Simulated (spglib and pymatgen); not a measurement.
Space group Immm (No. 71); a = 3.155 Å, b = 4.543 Å, c = 7.080 Å, α = 90.00°, β = 90.00°, γ = 90.00°

```csv
atom,site,symmetry,x,y,z
Co,2a,mmm,0.0000,0.0000,0.0000
B,4h,m2m,0.0000,0.2054,0.5000
Mo,4j,mm2,0.0000,0.5000,0.2006
```

### Question
List all atoms of the conventional cell.

### Answer
10 atoms, in fractional coordinates:

```json
[
 {"atom": "Co", "x": "0.0000", "y": "0.0000", "z": "0.0000"},
 {"atom": "Co", "x": "0.5000", "y": "0.5000", "z": "0.5000"},
 {"atom": "B", "x": "0.0000", "y": "0.2054", "z": "0.5000"},
 {"atom": "B", "x": "0.0000", "y": "0.7946", "z": "0.5000"},
 {"atom": "B", "x": "0.5000", "y": "0.2946", "z": "0.0000"},
 {"atom": "B", "x": "0.5000", "y": "0.7054", "z": "0.0000"},
 {"atom": "Mo", "x": "0.0000", "y": "0.5000", "z": "0.2006"},
 {"atom": "Mo", "x": "0.0000", "y": "0.5000", "z": "0.7994"},
 {"atom": "Mo", "x": "0.5000", "y": "0.0000", "z": "0.2994"},
 {"atom": "Mo", "x": "0.5000", "y": "0.0000", "z": "0.7006"}
]
```

Coordinates from mp-1069105 of the Materials Project (computed, not measured). (spglib and pymatgen; tolerance 0.01 Å.)
